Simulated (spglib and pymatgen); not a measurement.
Space group P-3m1 (No. 164); a = 4.804 Å, b = 4.804 Å, c = 7.381 Å, α = 90.00°, β = 90.00°, γ = 120.00°

```json
[
 {"atom": "Er", "site": "2c", "symmetry": "3m.", "x": "0.0000", "y": "0.0000", "z": "0.2637"},
 {"atom": "Cd", "site": "2d", "symmetry": "3m.", "x": "0.3333", "y": "0.6667", "z": "0.4707"},
 {"atom": "In", "site": "2d", "symmetry": "3m.", "x": "0.3333", "y": "0.6667", "z": "0.0557"}
]
```

In the conventional cell, repeated periodically, the In atom at (0.3333, 0.6667, 0.0557) of the first cell is replaced by Sc; no atom relaxes.

**Question.** What space group results, and how do the sites split?

**Answer.** Trigonal, point group 3m (order 6, from 12), Pearson symbol hP6. Sites in one of the equivalent settings:

Space group P3m1 (No. 156); a = b = 4.8039 Å, c = 7.3812 Å, α = β = 90.00°, γ = 120.00°

```
atom  site  symmetry       x       y       z
----  ----  --------  ------  ------  ------
Er      1a       3m.  0.0000  0.0000  0.2637
Er      1a       3m.  0.0000  0.0000  0.7363
Cd      1b       3m.  0.3333  0.6667  0.4707
Cd      1c       3m.  0.6667  0.3333  0.5293
In      1c       3m.  0.6667  0.3333  0.9443
Sc      1b       3m.  0.3333  0.6667  0.0557
```

Coordinates from mp-1225540 of the Materials Project (computed, not measured). By spglib and pymatgen, symprec 0.01 Å.
